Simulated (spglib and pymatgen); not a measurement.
# Tb$_{2}$InNi$_{2}$ in P4/mbm

Space group P4/mbm (No. 127); a = b = 7.339 Å, c = 3.600 Å, α = β = γ = 90.00°

```json
[
 {"atom": "Tb", "site": "4h", "symmetry": "m.2m", "x": "0.3247", "y": "0.1753", "z": "0.5000"},
 {"atom": "In", "site": "2a", "symmetry": "4/m..", "x": "0.0000", "y": "0.0000", "z": "0.0000"},
 {"atom": "Ni", "site": "4g", "symmetry": "m.2m", "x": "0.1182", "y": "0.3818", "z": "0.0000"}
]
```

Task: Expand the sites to the full conventional cell.

Result: 10 atoms, in fractional coordinates:

```tsv
atom	x	y	z
Tb	0.1753	0.6753	0.5000
Tb	0.3247	0.1753	0.5000
Tb	0.6753	0.8247	0.5000
Tb	0.8247	0.3247	0.5000
In	0.0000	0.0000	0.0000
In	0.5000	0.5000	0.0000
Ni	0.1182	0.3818	0.0000
Ni	0.3818	0.8818	0.0000
Ni	0.6182	0.1182	0.0000
Ni	0.8818	0.6182	0.0000
```

Coordinates from mp-1078718 of the Materials Project (computed, not measured). By spglib and pymatgen, symprec 0.01 Å.
